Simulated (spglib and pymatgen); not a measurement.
Simulated powder pattern, Cu Kα, λ = 1.54184 Å (kinematic, ideal powder, no thermal factors, no anomalous dispersion; the 14 strongest lines at most, above 1 %, up to 2θ = 90°):

```tsv
2θ (°)	I/Imax (%)
23.81	16
25.13	71
30.54	100
31.23	94
35.76	27
36.79	35
53.04	27
53.32	20
54.52	26
55.09	17
55.40	26
60.62	15
61.85	13
64.92	21
```

Problem. Pick the candidate that matches the pattern.
(A) NbFeO4, P2/c (No. 13), a = 4.5816 Å, b = 5.5927 Å, c = 5.0245 Å, α = γ = 90.00°, β = 91.73°
(B) La3FeO6, Cmc2₁ (No. 36), a = 9.3855 Å, b = 11.8085 Å, c = 5.6967 Å, α = β = γ = 90.00°
(C) SrNbO3, Pnma (No. 62), a = 5.7302 Å, b = 8.1351 Å, c = 5.7267 Å, α = β = γ = 90.00°
(D) Mn3Nb6O11, P-3m1 (No. 164), a = b = 6.1212 Å, c = 7.6582 Å, α = β = 90.00°, γ = 120.00°

Solution. A, NbFeO4, P2/c (No. 13), a = 4.5816 Å, b = 5.5927 Å, c = 5.0245 Å, α = γ = 90.00°, β = 91.73°

Other candidates: SrNbO3, DFT-relaxed, Materials Project mp-10339; La3FeO6, DFT-relaxed, Materials Project mp-1180667; Mn3Nb6O11, DFT-relaxed, Materials Project mp-31908.

Coordinates from mp-22194 of the Materials Project (computed, not measured). Analysis: spglib and pymatgen, 0.01 Å.
